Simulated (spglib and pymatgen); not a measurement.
**Cs₂Zn₃S₄ in Ibam**

Space group Ibam (No. 72); a = 5.8280 Å, b = 11.3705 Å, c = 13.9710 Å, α = β = γ = 90.00°

```tsv
atom	site	symmetry	x	y	z
Cs	8j	..m	0.2340	0.1206	0.0000
Zn	4b	222	0.0000	0.5000	0.2500
Zn	8g	.2.	0.0000	0.2261	0.2500
S	16k	1	0.2207	0.3666	0.1573
```

Expand the sites to the full conventional cell.

36 atoms, in fractional coordinates:

```csv
atom,x,y,z
Cs,0.2340,0.1206,0.0000
Cs,0.2340,0.8794,0.5000
Cs,0.2660,0.3794,0.5000
Cs,0.2660,0.6206,0.0000
Cs,0.7340,0.3794,0.0000
Cs,0.7340,0.6206,0.5000
Cs,0.7660,0.1206,0.5000
Cs,0.7660,0.8794,0.0000
Zn,0.0000,0.5000,0.2500
Zn,0.0000,0.5000,0.7500
Zn,0.5000,0.0000,0.2500
Zn,0.5000,0.0000,0.7500
Zn,0.0000,0.2261,0.2500
Zn,0.0000,0.2261,0.7500
Zn,0.0000,0.7739,0.2500
Zn,0.0000,0.7739,0.7500
Zn,0.5000,0.2739,0.2500
Zn,0.5000,0.2739,0.7500
Zn,0.5000,0.7261,0.2500
Zn,0.5000,0.7261,0.7500
S,0.2207,0.3666,0.1573
S,0.2207,0.3666,0.8427
S,0.2207,0.6334,0.3427
S,0.2207,0.6334,0.6573
S,0.2793,0.1334,0.3427
S,0.2793,0.1334,0.6573
S,0.2793,0.8666,0.1573
S,0.2793,0.8666,0.8427
S,0.7207,0.1334,0.1573
S,0.7207,0.1334,0.8427
S,0.7207,0.8666,0.3427
S,0.7207,0.8666,0.6573
S,0.7793,0.3666,0.3427
S,0.7793,0.3666,0.6573
S,0.7793,0.6334,0.1573
S,0.7793,0.6334,0.8427
```

Structure: Materials Project mp-505633, relaxed with DFT. By spglib and pymatgen, symprec 0.01 Å.
